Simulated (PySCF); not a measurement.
Gas-phase reaction: 3 N + C3H6 (cyclic) ⇌ 3 HCN + 3 H

Method: PySCF energies (xtb for GFN2) plus ideal-gas RRHO corrections (1 bar). The comparison is the NASA 1993 polynomial table, which mixes measured and estimated data. † marks an energy on the PBE0/def2-TZVP geometry and frequencies; other levels use their own. Open shells (unrestricted): N (multiplicity 4), H (multiplicity 2); the rest are closed-shell singlets. GFN2 has no spin-polarisation term.

Levels: a) PBE0/def2-TZVP; b) GFN2-xTB; c) PBE0/def2-SVP†; d) HF/def2-TZVP†; e) PBE/def2-TZVP†.

**Question.** Order the levels by the distance of their ΔH°(298 K) from the table for this reaction, closest first.

**Answer.** a (+36 kJ), c (+58 kJ), e (-115 kJ), d (+540 kJ), b (-776 kJ)

The table gives -412 kJ. The order holds for this reaction alone, and for the 1993 entries, some of which have been revised since.
